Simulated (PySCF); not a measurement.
Gas-phase reaction: CH3CN + 2 H2 ⇌ (CH3)2NH

Method: PySCF energies plus ideal-gas RRHO corrections (1 bar). † marks an energy on the PBE0/def2-TZVP geometry and frequencies; other levels use their own. MP2 and CCSD(T) freeze the core. 6-31G* has spherical d functions here. All species are closed-shell singlets. B3LYP is the form with VWN-RPA correlation. MP2 isn't extrapolated to the basis-set limit. CCSD(T) isn't extrapolated to the basis-set limit.

| level | ΔH°(298 K), kJ |
|---|---|
| B3LYP/6-31G* | (withheld) |
| BLYP/def2-TZVP† | (withheld) |
| CCSD(T)/def2-TZVPP† | (withheld) |
| HF/6-31G* | -90 |
| MP2/def2-TZVPP† | -82 |
| PBE/def2-SVP | (withheld) |
| PBE/def2-TZVP† | -101 |
| r2SCAN/def2-TZVP† | -103 |
| LDA/def2-TZVP† | -180 |
| ωB97M-V/def2-TZVP† | -100 |

Problem. What belongs in the gaps?

Solution. 
- B3LYP/6-31G*, ΔH°(298 K), kJ: -97
- BLYP/def2-TZVP†, ΔH°(298 K), kJ: -50
- CCSD(T)/def2-TZVPP†, ΔH°(298 K), kJ: -88
- PBE/def2-SVP, ΔH°(298 K), kJ: -126
